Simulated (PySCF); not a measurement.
Gas-phase reaction: 4 Ge2H6 + GeF4 = 3 Ge3H8 + 2 F2

Computed with PySCF and rigid-rotor harmonic-oscillator thermochemistry at 1 bar. † marks an energy on the PBE0/def2-TZVP geometry and frequencies; other levels use their own. MP2 and CCSD(T) freeze the core. 6-31G* has spherical d functions here. All species are closed-shell singlets. B3LYP is the form with VWN-RPA correlation. Ge: all electrons, no relativistic terms. MP2 isn't extrapolated to the basis-set limit; its ΔH°(298 K) is 1282.2 kJ in def2-SVP and 1296.9 kJ in def2-TZVPP. CCSD(T) isn't extrapolated to the basis-set limit. The harmonic model lacks anharmonicity and excited electronic states, which grow with temperature; levels with a mode under 35 cm⁻¹ are left out. Internal rotation in Ge2H6, Ge3H8 is treated as a harmonic vibration of one conformer, which makes the entropy rough.

ΔH° and ΔS° at 298 K: B3LYP/6-31G* 1174 kJ, 65 J/K; CCSD(T)/def2-SVP† 1214 kJ, 61 J/K; HF/def2-TZVP† 1384 kJ, 61 J/K; MP2/def2-SVP† 1282 kJ, 61 J/K.

**Question.** With the heat capacities included, give log10 K (1 bar) at 800, 1200, 1400, 1600, 2000 K from B3LYP/6-31G*, CCSD(T)/def2-SVP†, HF/def2-TZVP†, MP2/def2-SVP†.

**Answer.** 
```csv
T (K),B3LYP/6-31G*,CCSD(T)/def2-SVP†,HF/def2-TZVP†,MP2/def2-SVP†
800,-73.0,-75.8,-86.9,-80.3
1200,-47.3,-49.3,-56.6,-52.2
1400,-39.9,-41.6,-48.0,-44.2
1600,-34.4,-35.9,-41.5,-38.1
2000,-26.6,-27.9,-32.3,-29.7
```
